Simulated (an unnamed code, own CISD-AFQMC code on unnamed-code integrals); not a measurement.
HOS, SMILES `O[S+]` (lower triplet) (charge 1, multiplicity 3). This triplet lies 0.54 eV below the relaxed singlet at the level composite: frozen-core CCSD(T) with HF/cc-pV5Z and the correlation energy extrapolated as X^-3 from cc-pVQZ and cc-pV5Z, plus CCSDT(Q) minus CCSD(T) in cc-pVDZ // B3LYP-D3(BJ)/def2-TZVP (unnamed code).

Cartesian coordinates (Å):
```xyz
3

O     -0.2396     0.3632     0.0000
S      1.2304    -0.0871     0.0000
H     -0.9908    -0.2760     0.0000
```
Charge +1, spin multiplicity 3.

Frozen-core energies in cc-pVDZ from the unnamed code at a geometry from B3LYP-D3(BJ)/def2-TZVP; the HF reference has <S^2> = 2.02 and the T1 diagnostic is 0.025.

| level | energy (Ha) | difference from CCSDT(Q) (mHa) |
|---|---|---|
| HF | -472.61409 | 310.27 |
| MP2 | -472.89453 | 29.83 |
| CCSD | -472.91449 | 9.87 |
| CCSD(T) | -472.92271 | 1.65 |
| CCSDT | -472.92340 | 0.95 |
| phaseless AFQMC, CISD trial (own CISD-AFQMC code on the unnamed code integrals; ±0.38 mHa) | -472.92438 | -0.02 |
| CCSDT(Q) | -472.92436 | 0.00 |
